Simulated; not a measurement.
Li2O (antifluorite type), a model cell with F and charge-balancing vacancies on random sites, cell Li60O28F4, with the crystal as the starting point [in the run: it stayed crystalline; mean temperature 686 K (target 700 K)]; MD at a mean temperature of 686 K and a mean pressure of 0.1 GPa, 7.5 ps sampled (in preparation the cell's shape was held), k-points: Γ only, no spin polarisation or spin-orbit coupling.

Prepared at the same level. Nuclei are classical, so zero-point motion is missing. On the run's last frame a denser k-mesh moved the forces by 0.003 eV/Å rms, the static pressure by -0.02 GPa and the free energy by -1 meV/atom, which is about how far such values are converged. Warnings of the run: stress scf threshold loose, symmetry auto disabled.

Q: What Li-O-Li angle; Kohn-Sham gap at the supercell's Γ point, along the run does PBE give?

A: 
Li-O-Li angle: mean 101°, spread 33°, most frequent near 70°
Kohn-Sham gap at the supercell's Γ point, along the run: mean 3.66 eV, spread 0.16, from 2.95 to 4.17 eV
